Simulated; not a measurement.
# C on Al(100): change of the work function, part 2 of 4

How does C on the hollow site change the work function of Al(100) as the layer fills?

Plane-wave DFT, PBE, built-in PAW.

So far, work function, upper face (eV): step 2 (the clean slab) 4.29.

## (3) Adsorbate added, k-mesh 4×4×1, coverage 0.111 ML

System of this step: Al36C (C/Al(100)). The cell holds 37 atoms: 36 Al and 1 C. Its edges and angles: a = 8.591 Å, b = 8.591 Å, c = 24.686 Å, α = 90.0°, β = 90.0°, γ = 90.0°. Vacuum lies along c.

The clean slab as it ended is repeated in the plane and the adsorbate is set on one face; the cell's size fixes the coverage, and the k-mesh shrinks with it to keep the sampling density about even. Adsorbate and upper layers relax, since the dipole depends on the height.

input.yaml

```yaml
crystal:
  lattice:
    - [8.5913473914, 0.0, 0.0]
    - [0.0, 8.5913473914, 0.0]
    - [0.0, 0.0, 24.685890355]
  atoms:
    - { symbol: Al, position: [0.1666666667, 0.1666666667, 0.364580733] }
    - { symbol: Al, position: [0.0, 0.0, 0.4466113979] }
    - { symbol: Al, position: [0.1666666667, 0.1666666667, 0.5280073855] }
    - { symbol: Al, position: [0.0, 0.0, 0.6111138848] }
    - { symbol: Al, position: [0.1666666667, 0.5, 0.364580733] }
    - { symbol: Al, position: [0.0, 0.3333333333, 0.4466113979] }
    - { symbol: Al, position: [0.1666666667, 0.5, 0.5280073855] }
    - { symbol: Al, position: [0.0, 0.3333333333, 0.6111138848] }
    - { symbol: Al, position: [0.1666666667, 0.8333333333, 0.364580733] }
    - { symbol: Al, position: [0.0, 0.6666666667, 0.4466113979] }
    - { symbol: Al, position: [0.1666666667, 0.8333333333, 0.5280073855] }
    - { symbol: Al, position: [0.0, 0.6666666667, 0.6111138848] }
    - { symbol: Al, position: [0.5, 0.1666666667, 0.364580733] }
    - { symbol: Al, position: [0.3333333333, 0.0, 0.4466113979] }
    - { symbol: Al, position: [0.5, 0.1666666667, 0.5280073855] }
    - { symbol: Al, position: [0.3333333333, 0.0, 0.6111138848] }
    - { symbol: Al, position: [0.5, 0.5, 0.364580733] }
    - { symbol: Al, position: [0.3333333333, 0.3333333333, 0.4466113979] }
    - { symbol: Al, position: [0.5, 0.5, 0.5280073855] }
    - { symbol: Al, position: [0.3333333333, 0.3333333333, 0.6111138848] }
    - { symbol: Al, position: [0.5, 0.8333333333, 0.364580733] }
    - { symbol: Al, position: [0.3333333333, 0.6666666667, 0.4466113979] }
    - { symbol: Al, position: [0.5, 0.8333333333, 0.5280073855] }
    - { symbol: Al, position: [0.3333333333, 0.6666666667, 0.6111138848] }
    - { symbol: Al, position: [0.8333333333, 0.1666666667, 0.364580733] }
    - { symbol: Al, position: [0.6666666667, 0.0, 0.4466113979] }
    - { symbol: Al, position: [0.8333333333, 0.1666666667, 0.5280073855] }
    - { symbol: Al, position: [0.6666666667, 0.0, 0.6111138848] }
    - { symbol: Al, position: [0.8333333333, 0.5, 0.364580733] }
    - { symbol: Al, position: [0.6666666667, 0.3333333333, 0.4466113979] }
    - { symbol: Al, position: [0.8333333333, 0.5, 0.5280073855] }
    - { symbol: Al, position: [0.6666666667, 0.3333333333, 0.6111138848] }
    - { symbol: Al, position: [0.8333333333, 0.8333333333, 0.364580733] }
    - { symbol: Al, position: [0.6666666667, 0.6666666667, 0.4466113979] }
    - { symbol: Al, position: [0.8333333333, 0.8333333333, 0.5280073855] }
    - { symbol: Al, position: [0.6666666667, 0.6666666667, 0.6111138848] }
    - { symbol: C, position: [0.1666666667, 0.1666666667, 0.635419267] }
kpoints:
  mp_grid: { grid: [4, 4, 1] }
hamiltonian:
  xc: pbe
scf:
  occupations: { method: fermi_dirac, width: 0.1 }
  convergence: { dr2_threshold: 1.0e-08 }
efield:
  axis: 3
  dipole_correction: true
  ramp_position: 0.97
  ramp_width: 0.06
relax:
  f_tol: 0.02
  max_steps: 60
  constraints:
    - { sites: [0, 1, 4, 5, 8, 9, 12, 13, 16, 17, 20, 21, 24, 25, 28, 29, 32, 33] }
output:
  write_potential: true
  write_density: true
  volumetric_format: npy
```

Run with:

```bash
$ dft run input.yaml --threads 2 --pin off --max-ram 4096MiB --backend cpu --events-out ev --progress --plain --runs-dir out
```

Numbers of over 12 decimals in the logs are rounded to 6 here.

The log of the run:

```text
[...]
Crystal: 37 atoms, lattice volume = 1822.096 Å³
Basis set: ecut = 420 eV, 35723 PW (Γ), exchange–correlation on 120×120×360 points (8 copies of the dense FFT grid, shifted against one another)
Bands: 93, of which v1, the nominal top of the filled ones, is band 56 counted from 1 (55 counted from 0)
Symmetry: 8 space group operations
[...]
k-points: 6 of 16
[...]
SCF iter   1: F=—  HF=-19591.118739 eV  |F-HF|=—  |Δ(HF+E_count)|=         —  Δρ=2.21e-3  dr2=1.34e0  ethr=1.77e-3  p=-0.109 e·Å  D=-1.09e-2 V/Å  ΔV_dip=0.27 eV  dr2_dipole=3.22e-1  V_vac-E_F(+/−)=4.43/4.16 eV  ⟨swp⟩=10.5  Hψ=3410  notcnv=0  defer=5
[...]
SCF iter   8: F=-19591.041282 eV  HF=-19591.041282 eV  |F-HF|=2.56e-8  |Δ(HF+E_count)|=   8.28e-8  Δρ=2.38e-7  dr2=1.83e-9  ethr=8.93e-12  p=-0.017 e·Å  D=-1.67e-3 V/Å  ΔV_dip=0.04 eV  dr2_dipole=2.15e-10  V_vac-E_F(+/−)=4.36/4.32 eV  ⟨swp⟩=10.3  Hψ=3680  notcnv=0
SCF 1 converged in 8 iterations: F = -19591.041282 eV  dr2 = 1.83e-9
[...]
relax step   1: F+E_penalty+E_count = -19591.04128238 eV  Δ(F+E_penalty+E_count) = +0.000e0 eV  max|allowed force component| = 1.318e0 eV/Å  Δτ_max = 0.0000 Å  (8 SCF iters, accepted)
[...]
SCF iter   7: F=-19591.241462 eV  HF=-19591.241462 eV  |F-HF|=3.30e-8  |Δ(HF+E_count)|=   2.97e-7  Δρ=3.99e-7  dr2=7.01e-9  ethr=8.93e-12  p=0.007 e·Å  D=7.36e-4 V/Å  ΔV_dip=-0.02 eV  dr2_dipole=8.13e-10  V_vac-E_F(+/−)=4.29/4.31 eV  ⟨swp⟩=11.0  Hψ=3769  notcnv=0
SCF 2 converged in 7 iterations: F = -19591.241462 eV  dr2 = 7.01e-9
[...]
relax step   2: F+E_penalty+E_count = -19591.24146214 eV  Δ(F+E_penalty+E_count) = -2.002e-1 eV  max|allowed force component| = 9.937e-1 eV/Å  Δτ_max = 0.1529 Å  (7 SCF iters, accepted)
SCF iter   1: F=—  HF=-19591.461136 eV  |F-HF|=—  |Δ(HF+E_count)|=         —  Δρ=2.75e-3  dr2=1.93e-1  ethr=1.34e-3  p=0.007 e·Å  D=7.36e-4 V/Å  ΔV_dip=-0.02 eV  dr2_dipole=5.24e-3  V_vac-E_F(+/−)=4.29/4.31 eV  ⟨swp⟩=4.5  Hψ=1506  notcnv=0  defer=29
[...]
SCF iter   8: F=-19591.396193 eV  HF=-19591.396193 eV  |F-HF|=9.74e-9  |Δ(HF+E_count)|=   7.31e-8  Δρ=1.90e-7  dr2=1.14e-9  ethr=8.93e-12  p=0.034 e·Å  D=3.41e-3 V/Å  ΔV_dip=-0.08 eV  dr2_dipole=4.67e-11  V_vac-E_F(+/−)=4.23/4.31 eV  ⟨swp⟩=10.2  Hψ=3438  notcnv=0
SCF 3 converged in 8 iterations: F = -19591.396193 eV  dr2 = 1.14e-9
[...]
relax step   3: F+E_penalty+E_count = -19591.39619340 eV  Δ(F+E_penalty+E_count) = -1.547e-1 eV  max|allowed force component| = 4.235e-1 eV/Å  Δτ_max = 0.1948 Å  (8 SCF iters, accepted)
[...]
relax step   4: F+E_penalty+E_count = -19591.44320821 eV  Δ(F+E_penalty+E_count) = -4.701e-2 eV  max|allowed force component| = 1.853e-1 eV/Å  Δτ_max = 0.1940 Å  (8 SCF iters, accepted)
[...]
relax step   5: F+E_penalty+E_count = -19591.44646342 eV  Δ(F+E_penalty+E_count) = -3.255e-3 eV  max|allowed force component| = 6.162e-2 eV/Å  Δτ_max = 0.0326 Å  (6 SCF iters, accepted)
SCF iter   1: F=—  HF=-19591.445820 eV  |F-HF|=—  |Δ(HF+E_count)|=         —  Δρ=1.18e-4  dr2=1.18e-3  ethr=1.05e-5  p=0.049 e·Å  D=4.90e-3 V/Å  ΔV_dip=-0.12 eV  dr2_dipole=2.08e-4  V_vac-E_F(+/−)=4.19/4.31 eV  ⟨swp⟩=2.0  Hψ=1219  notcnv=0  defer=25
[...]
SCF iter   6: F=-19591.447227 eV  HF=-19591.447227 eV  |F-HF|=8.29e-9  |Δ(HF+E_count)|=   3.55e-8  Δρ=1.67e-7  dr2=8.59e-10  ethr=8.93e-12  p=0.048 e·Å  D=4.75e-3 V/Å  ΔV_dip=-0.12 eV  dr2_dipole=8.75e-11  V_vac-E_F(+/−)=4.19/4.31 eV  ⟨swp⟩=10.0  Hψ=3582  notcnv=0
SCF 6 converged in 6 iterations: F = -19591.447227 eV  dr2 = 8.59e-10
relax step   6: F+E_penalty+E_count = -19591.44722694 eV  Δ(F+E_penalty+E_count) = -7.635e-4 eV  max|allowed force component| = 3.182e-3 eV/Å  Δτ_max = 0.0095 Å  (6 SCF iters, accepted)
NSCF: frozen V_eff on 6 k-points
the band table was solved once a step of the walk had ended and its energy, with any forces and stress, was formed, with the checks that follow a solve (3737 applications of the Hamiltonian). They found nothing against the state; the energy, forces and stress were not computed again (output.eigenvalues in the input reference)
WARN: The input density's exchange-correlation potential varies sharply where the density is thin. Do not read a vacuum level from v_tot or v_xc, or from such a field of the output density. On a cell that repeats whose density bears no net charge and no dipole along the vacuum's axis use v_es (v_loc + v_h of the components); under efield.dipole_correction with no amplitude use v_es + v_field, which holds any external [...]
SCF converged after 6 iterations
Free energy (F): -19591.447227 eV
[...]
Internal energy: -19590.897718 eV  (E = F + TS)
E sigma→0 (E₀):  -19591.172472 eV
Entropy (-TS):   -0.549509 eV (-14.852 meV/atom)
Fermi energy:    -0.172571 eV
Dipole field:    D = 0.004753 V/Å  (p = 0.047861 e·Å, saw-weighted, corrected)
Work function:   Φ+ = 4.1947 eV   Φ− = 4.3120 eV
[...]
--- Forces (eV/Å), atoms counted from 1 ---
  atom   1  Al    -0.00000000     0.00000000    -0.09704955
  atom   2  Al    -0.03580668    -0.03580668     0.13798198
  atom   3  Al     0.00000000     0.00000000     0.00162673
  atom   4  Al     0.00088377     0.00088377     0.00147006
  atom   5  Al     0.00000000     0.12528413    -0.03955394
  atom   6  Al    -0.03580668     0.03580668     0.13798198
  atom   7  Al     0.00000000    -0.00097796    -0.00045017
  atom   8  Al     0.00088377    -0.00088377     0.00147006
  atom   9  Al     0.00000000    -0.12528413    -0.03955394
  atom  10  Al    -0.00346680     0.00000000     0.04827786
  atom  11  Al     0.00000000     0.00097796    -0.00045017
  atom  12  Al    -0.00035020     0.00000000     0.00061703
  atom  13  Al     0.12528413     0.00000000    -0.03955394
  atom  14  Al     0.03580668    -0.03580668     0.13798198
  atom  15  Al    -0.00097796     0.00000000    -0.00045017
  atom  16  Al    -0.00088377     0.00088377     0.00147006
  atom  17  Al     0.05052216     0.05052216    -0.13728050
  atom  18  Al     0.03580668     0.03580668     0.13798198
  atom  19  Al     0.00206185     0.00206185    -0.00089653
  atom  20  Al    -0.00088377    -0.00088377     0.00147006
  atom  21  Al     0.05052216    -0.05052216    -0.13728050
  atom  22  Al     0.00346680     0.00000000     0.04827786
  atom  23  Al     0.00206185    -0.00206185    -0.00089653
  atom  24  Al     0.00035020     0.00000000     0.00061703
  atom  25  Al    -0.12528413     0.00000000    -0.03955394
  atom  26  Al     0.00000000    -0.00346680     0.04827786
  atom  27  Al     0.00097796     0.00000000    -0.00045017
  atom  28  Al     0.00000000    -0.00035020     0.00061703
  atom  29  Al    -0.05052216     0.05052216    -0.13728050
  atom  30  Al     0.00000000     0.00346680     0.04827786
  atom  31  Al    -0.00206185     0.00206185    -0.00089653
  atom  32  Al     0.00000000     0.00035020     0.00061703
  atom  33  Al    -0.05052216    -0.05052216    -0.13728050
  atom  34  Al     0.00000000     0.00000000     0.05907006
  atom  35  Al    -0.00206185    -0.00206185    -0.00089653
  atom  36  Al    -0.00000000     0.00000000    -0.00109812
  atom  37  C     -0.00000000     0.00000000    -0.00318213
  max |Σ_I F_I| component: 3.02e-5 eV/Å
--- Band table (eV; the first three rows and the last of 6) ---
  k-point 0: bands = [... 52 lower, -0.4325, -0.4252, -0.4018, -0.3257, -0.3173, -0.3173, -0.2553, -0.2553, ... 33 higher]
  k-point 1: bands = [... 52 lower, -0.6000, -0.5505, -0.2072, -0.1273, -0.0994, 0.1443, 0.1573, 0.2407, ... 33 higher]
  k-point 2: bands = [... 52 lower, -0.7488, -0.3194, -0.1910, 0.0420, 0.1457, 0.1504, 0.1519, 0.3176, ... 33 higher]
  k-point 5: bands = [... 52 lower, -0.4318, -0.2932, 0.0981, 0.2628, 0.2628, 0.2699, 0.2865, 0.2965, ... 33 higher]
--- Relaxed structure (6 steps of the walk, 6 accepted, 0 SCFs on fresh bases) ---
  F+E_penalty+E_count = -19591.44722694 eV   max|allowed force component| = 3.182e-3 eV/Å
  atoms:
    - { symbol: Al, position: [0.166667, 0.166667, 0.364581] }
    - { symbol: Al, position: [1.6666659794015235e-11, 1.6666659794015235e-11, 0.4466113979] }
    - { symbol: Al, position: [0.166667, 0.166667, 0.527447] }
    - { symbol: Al, position: [-0.00414101, -0.00414101, 0.611488] }
    - { symbol: Al, position: [0.166667, 0.500000, 0.364581] }
    - { symbol: Al, position: [1.6666659794015235e-11, 0.333333, 0.4466113979] }
    - { symbol: Al, position: [0.166667, 0.506147, 0.528875] }
    - { symbol: Al, position: [-0.00414101, 0.337474, 0.611488] }
    - { symbol: Al, position: [0.166667, 0.833333, 0.364581] }
    - { symbol: Al, position: [1.6666659794015235e-11, 0.666667, 0.4466113979] }
    - { symbol: Al, position: [0.166667, 0.827186, 0.528875] }
    - { symbol: Al, position: [-2.217149786630608e-5, 0.666667, 0.613549] }
    - { symbol: Al, position: [0.500000, 0.166667, 0.364581] }
    - { symbol: Al, position: [0.333333, 1.6666659794015235e-11, 0.4466113979] }
    - { symbol: Al, position: [0.506147, 0.166667, 0.528875] }
    - { symbol: Al, position: [0.337474, -0.00414101, 0.611488] }
    - { symbol: Al, position: [0.500000, 0.500000, 0.364581] }
    - { symbol: Al, position: [0.333333, 0.333333, 0.4466113979] }
    - { symbol: Al, position: [0.500585, 0.500585, 0.527545] }
    - { symbol: Al, position: [0.337474, 0.337474, 0.611488] }
    - { symbol: Al, position: [0.500000, 0.833333, 0.364581] }
    - { symbol: Al, position: [0.333333, 0.666667, 0.4466113979] }
    - { symbol: Al, position: [0.500585, 0.832749, 0.527545] }
    - { symbol: Al, position: [0.333356, 0.666667, 0.613549] }
    - { symbol: Al, position: [0.833333, 0.166667, 0.364581] }
    - { symbol: Al, position: [0.666667, 1.6666659794015235e-11, 0.4466113979] }
    - { symbol: Al, position: [0.827186, 0.166667, 0.528875] }
    - { symbol: Al, position: [0.666667, -2.2171497866305926e-5, 0.613549] }
    - { symbol: Al, position: [0.833333, 0.500000, 0.364581] }
    - { symbol: Al, position: [0.666667, 0.333333, 0.4466113979] }
    - { symbol: Al, position: [0.832749, 0.500585, 0.527545] }
    - { symbol: Al, position: [0.666667, 0.333356, 0.613549] }
    - { symbol: Al, position: [0.833333, 0.833333, 0.364581] }
    - { symbol: Al, position: [0.666667, 0.666667, 0.4466113979] }
    - { symbol: Al, position: [0.832749, 0.832749, 0.527545] }
    - { symbol: Al, position: [0.666667, 0.666667, 0.610606] }
    - { symbol: C, position: [0.166667, 0.166667, 0.613581] }
```

Run time: 3.8 min. Hardware: 2 threads of Arm Neoverse V2, shared host; peak memory 2.3 GiB; 7.1 min of CPU time.

The steps of the relaxation:

```csv
step,energy less that of the first step (eV),largest force component (eV/Å)
1,0.0000,1.3183
2,-0.2002,0.9937
3,-0.3549,0.4235
4,-0.4019,0.1853
5,-0.4052,0.0616
6,-0.4059,0.0032
```

Forces are held to the 8 operations that the run works with; a distortion that breaks them can't arise in this run.

The atoms that moved most (Å):

```
atom      dx     dy      dz  length
 C37   0.000  0.000  -0.539   0.539
Al12   0.000  0.000   0.060   0.060
Al28   0.000  0.000   0.060   0.060
Al32   0.000  0.000   0.060   0.060
Al24   0.000  0.000   0.060   0.060
Al15   0.053  0.000   0.021   0.057
 Al7   0.000  0.053   0.021   0.057
Al27  -0.053  0.000   0.021   0.057
```

The relaxed structure:

```xyz
37
Lattice="8.5913 0.0000 0.0000 0.0000 8.5913 0.0000 0.0000 0.0000 24.6859" Properties=species:S:1:pos:R:3
Al    1.4319    1.4319    9.0000
Al    0.0000    0.0000   11.0250
Al    1.4319    1.4319   13.0205
Al   -0.0356   -0.0356   15.0951
Al    1.4319    4.2957    9.0000
Al    0.0000    2.8638   11.0250
Al    1.4319    4.3485   13.0557
Al   -0.0356    2.8994   15.0951
Al    1.4319    7.1595    9.0000
Al    0.0000    5.7276   11.0250
Al    1.4319    7.1066   13.0557
Al   -0.0002    5.7276   15.1460
Al    4.2957    1.4319    9.0000
Al    2.8638    0.0000   11.0250
Al    4.3485    1.4319   13.0557
Al    2.8994   -0.0356   15.0951
Al    4.2957    4.2957    9.0000
Al    2.8638    2.8638   11.0250
Al    4.3007    4.3007   13.0229
Al    2.8994    2.8994   15.0951
Al    4.2957    7.1595    9.0000
Al    2.8638    5.7276   11.0250
Al    4.3007    7.1544   13.0229
Al    2.8640    5.7276   15.1460
Al    7.1595    1.4319    9.0000
Al    5.7276    0.0000   11.0250
Al    7.1066    1.4319   13.0557
Al    5.7276   -0.0002   15.1460
Al    7.1595    4.2957    9.0000
Al    5.7276    2.8638   11.0250
Al    7.1544    4.3007   13.0229
Al    5.7276    2.8640   15.1460
Al    7.1595    7.1595    9.0000
Al    5.7276    5.7276   11.0250
Al    7.1544    7.1544   13.0229
Al    5.7276    5.7276   15.0734
C     1.4319    1.4319   15.1468
```

Numbers from this step:

```
energy at zero smearing        : -19591.1725 eV
work function, upper face      : 4.195 eV
work function, lower face      : 4.312 eV
dipole along the normal        : 0.04786 e·Å
step between the vacuum levels : -0.1173 eV
```

Running mean over 2.025 Å of the planar mean; the ramp of the sawtooth is left out. The electron's electrostatic potential energy less the Fermi level by z:

```
z (Å)  electron's electrostatic potential energy less the Fermi level (eV)
  3.5                                                                 4.31
  4.0                                                                 4.31
  4.5                                                                 4.31
  5.0                                                                 4.31
  5.5                                                                 4.29
  6.0                                                                 4.25
  6.5                                                                 4.08
  7.0                                                                 3.52
  7.5                                                                 1.89
  8.0                                                               -0.497
  8.5                                                                -2.81
  9.0                                                                -4.16
  9.5                                                                -4.49
 10.0                                                                -4.55
 10.5                                                                -4.58
 11.0                                                                -4.58
 11.5                                                                -4.60
 12.0                                                                -4.60
 12.5                                                                -4.59
 13.0                                                                -4.53
 13.5                                                                -4.43
 14.0                                                                -4.54
 14.5                                                                -4.75
 15.0                                                                -4.73
 15.5                                                                -3.76
 16.0                                                                -1.45
 16.5                                                                 1.19
 17.0                                                                 3.15
 17.5                                                                 3.88
 18.0                                                                 4.11
 18.5                                                                 4.17
 19.0                                                                 4.19
 19.5                                                                 4.19
 20.0                                                                 4.19
 20.5                                                                 4.19
 21.0                                                                 4.19
 21.5                                                                 4.19
```

The relaxation took 6 steps and lowered the energy by 0.41 eV; the largest force on the free atoms ends at 0.0032 eV/Å.

The covered face has 4.19 eV, -0.10 eV against the clean one; the bare back face has moved by +0.01 eV, a measure of how thin the slab is. The added atoms end 0.0 Å over the highest substrate atom on average, so this is no overlayer any more.

(Part 2 of 4 ends here.)

[Logs are printed without paths, hosts, clocks, repeated set-up lines and the standing remarks that a program may print on its own settings, such as how far it seeks lower states.]

[Hosts, paths, dates, database ids (printed as entryN), source tags and the programs' standing remarks are cut or masked in the printed files.]

[Maps of the electrostatic potential energy from the program leave out the sawtooth potential of an applied field or a dipole correction, so their vacuum need not be flat; planar profiles and work functions include it.]
